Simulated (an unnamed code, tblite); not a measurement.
Potential energy curve for V(O)(OEt)3, SMILES [O]([V]([O]CC)([O]CC)=[O])CC. The V1–O19 bond (V1 also carries O, O, O; O19 carries C) is pulled apart rigidly from the PBE0/def2-SVP optimised geometry. Each curve is given relative to its own lowest point near equilibrium.

| R / Å | A | B | C | D |
|---|---|---|---|---|
| 1.44 | 61.7 | 59.6 | 15.7 | 59.6 |
| 1.55 | 22.4 | 20.9 | 2.4 | 20.9 |
| 1.63 | 7.9 | 6.9 | 0.0 | 6.9 |
| 1.71 | 1.2 | 0.9 | 0.9 | 0.9 |
| 1.75 | 0.0 | 0.0 | 2.1 | 0.0 |
| 1.80 | 0.0 | 0.4 | 4.1 | 0.4 |
| 1.85 | 1.2 | 2.0 | 6.4 | 2.0 |
| 1.97 | 7.7 | 9.5 | 12.8 | 9.5 |
| 2.11 | 18.3 | 21.4 | 20.9 | 21.4 |
| 2.33 | 36.7 | 41.5 | 33.5 | 41.5 |
| 2.54 | 52.9 | 58.9 | 44.8 | 59.3 |
| 2.89 | 74.0 | 75.7 | 61.7 | 82.9 |
| 3.22 | 85.7 | 83.7 | 74.6 | 98.7 |
| 3.62 | 93.6 | 88.5 | 86.4 | 111.7 |
| 4.33 | 99.8 | 91.4 | 98.6 | 124.7 |
| 5.03 | 101.9 | 92.1 | 103.6 | 130.6 |

Energies in kcal/mol.

Task: Which curve belongs to which method? The methods are GFN2-xTB, 300 K electronic temperature run with tblite; restricted B3LYP/def2-SVP in the unnamed code; unrestricted B3LYP/def2-SVP (unnamed code); unrestricted PBE/def2-SVP run with the unnamed code.

Result: A is UKS-PBE; B is UKS-B3LYP; C is GFN2-xTB; D is RKS-B3LYP.

The unrestricted determinant behind UKS-PBE is spin-contaminated at 2.89 to 5.03 Å (<S²> up to 0.9, against 0.00 for a pure singlet). The unrestricted determinant behind UKS-B3LYP is spin-contaminated at 2.54 to 5.03 Å (<S²> up to 1.0, against 0.00 for a pure singlet). The restricted form behind RKS-B3LYP keeps the bonding electrons paired and can't separate into open-shell fragments.
